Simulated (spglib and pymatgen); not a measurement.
Simulated powder pattern, Cu Kα, λ = 1.54184 Å (kinematic, ideal powder, no thermal factors, no anomalous dispersion; the 14 strongest lines at most, above 1 %, up to 2θ = 90°):

| 2θ (°) | I/Imax (%) |
|---|---|
| 34.39 | 17 |
| 35.40 | 100 |
| 39.76 | 12 |
| 44.14 | 22 |
| 44.58 | 12 |
| 57.12 | 7.6 |
| 60.55 | 6.4 |
| 61.56 | 12 |
| 62.26 | 20 |
| 68.08 | 9.2 |
| 71.52 | 14 |
| 82.11 | 13 |
| 82.72 | 5.5 |
| 88.94 | 6.1 |

Question: Pick the candidate that matches the pattern.
A. Hf4NiP, P4/mcc (No. 124), a = b = 6.4255 Å, c = 5.2404 Å, α = β = γ = 90.00°
B. Hf2P2O9, C2/m (No. 12), a = 13.6167 Å, b = 6.5662 Å, c = 10.0098 Å, α = γ = 90.00°, β = 131.68°
C. Hf4CuP, P4/mcc (No. 124), a = b = 6.4877 Å, c = 5.2155 Å, α = β = γ = 90.00°
D. Cu4P2O9, P-1 (No. 2), a = 6.2625 Å, b = 7.5337 Å, c = 8.0100 Å, α = 99.32°, β = 112.26°, γ = 97.99°

Answer: C, Hf4CuP, P4/mcc (No. 124), a = b = 6.4877 Å, c = 5.2155 Å, α = β = γ = 90.00°

Other candidates: Hf4NiP, DFT-relaxed, Materials Project mp-1102542; Cu4P2O9, DFT-relaxed, Materials Project mp-5169; Hf2P2O9, DFT-relaxed, Materials Project mp-555344.

The structure is the DFT-relaxed one (GGA, GGA+U or r2SCAN) of Materials Project entry mp-1103352. By spglib and pymatgen, symprec 0.01 Å.
